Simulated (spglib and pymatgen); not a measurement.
Space group Pmn2₁ (No. 31); a = 5.004 Å, b = 5.431 Å, c = 7.317 Å, α = 90.00°, β = 90.00°, γ = 90.00°

| atom | site | symmetry | x | y | z |
|---|---|---|---|---|---|
| Ce | 2a | m.. | 0.0000 | 0.6982 | 0.4886 |
| Mg | 2a | m.. | 0.0000 | 0.1838 | 0.7107 |
| Ni | 2a | m.. | 0.0000 | 0.0109 | 0.0911 |
| Ni | 2a | m.. | 0.0000 | 0.5505 | 0.1127 |
| Ni | 4b | 1 | 0.2540 | 0.2286 | 0.3656 |
| H | 2a | m.. | 0.0000 | 0.2808 | 0.9959 |
| H | 2a | m.. | 0.0000 | 0.0541 | 0.3130 |
| H | 4b | 1 | 0.2571 | 0.4909 | 0.2434 |

In the conventional cell, repeated periodically, the Ni atom at (0.0000, 0.5505, 0.1127) of the first cell is replaced by Sc; no atom relaxes.

Question: Give the symmetry of the changed crystal and its independent sites.

Answer: Monoclinic, point group m (order 2, from 4), Pearson symbol mP20. Geometry alone; nothing is said of energy. Sites in one of the equivalent settings:

Space group Pm (No. 6); a = 5.431 Å, b = 5.004 Å, c = 7.317 Å, α = 90.00°, β = 90.00°, γ = 90.00°

| atom | site | symmetry | x | y | z |
|---|---|---|---|---|---|
| Ce | 1a | m | 0.6982 | 0.0000 | 0.4886 |
| Ce | 1b | m | 0.3018 | 0.5000 | 0.9886 |
| Mg | 1a | m | 0.1838 | 0.0000 | 0.7107 |
| Mg | 1b | m | 0.8162 | 0.5000 | 0.2107 |
| Ni | 1a | m | 0.0109 | 0.0000 | 0.0911 |
| Ni | 1b | m | 0.9891 | 0.5000 | 0.5911 |
| Sc | 1a | m | 0.5505 | 0.0000 | 0.1127 |
| Ni | 1b | m | 0.4495 | 0.5000 | 0.6127 |
| Ni | 2c | 1 | 0.2286 | 0.2540 | 0.3656 |
| Ni | 2c | 1 | 0.7714 | 0.2460 | 0.8656 |
| H | 1a | m | 0.2808 | 0.0000 | 0.9959 |
| H | 1b | m | 0.7192 | 0.5000 | 0.4959 |
| H | 1a | m | 0.0541 | 0.0000 | 0.3130 |
| H | 1b | m | 0.9459 | 0.5000 | 0.8130 |
| H | 2c | 1 | 0.4909 | 0.2571 | 0.2434 |
| H | 2c | 1 | 0.5091 | 0.2429 | 0.7434 |

Structure: Materials Project mp-1213828, relaxed with DFT. Analysis: spglib and pymatgen, 0.01 Å.
